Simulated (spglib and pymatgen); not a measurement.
Simulated powder pattern, Cu Kα1, λ = 1.54056 Å (kinematic, ideal powder, no thermal factors, no anomalous dispersion; the 14 strongest lines at most, above 1 %, up to 2θ = 90°):

| 2θ (°) | I/Imax (%) |
|---|---|
| 21.34 | 5.6 |
| 24.69 | 1.3 |
| 35.20 | 53 |
| 41.53 | 100 |
| 43.47 | 21 |
| 55.55 | 1.6 |
| 63.16 | 19 |
| 67.49 | 30 |
| 74.42 | 22 |
| 78.46 | 1.4 |
| 85.08 | 8.4 |
| 89.02 | 11 |

Task: To which candidate does the pattern belong?
(A) In5CuTe8, C2 (No. 5), a = 8.8411 Å, b = 12.5281 Å, c = 8.8464 Å, α = γ = 90.00°, β = 90.06°
(B) Gd3InN, Pm-3m (No. 221), a = b = c = 4.8763 Å, α = β = γ = 90.00°
(C) GdZnIn, P6₃/mmc (No. 194), a = b = 4.6930 Å, c = 7.2086 Å, α = β = 90.00°, γ = 120.00°
(D) GdInCu4, F-43m (No. 216), a = b = c = 7.2054 Å, α = β = γ = 90.00°

Result: D, GdInCu4, F-43m (No. 216), a = b = c = 7.2054 Å, α = β = γ = 90.00°

Other candidates: In5CuTe8, DFT-relaxed, Materials Project mp-1224528; GdZnIn, DFT-relaxed, Materials Project mp-1018711; Gd3InN, DFT-relaxed, Materials Project mp-637378.

The structure is the DFT-relaxed one (GGA, GGA+U or r2SCAN) of Materials Project entry mp-1077293. (spglib and pymatgen; tolerance 0.01 Å.)
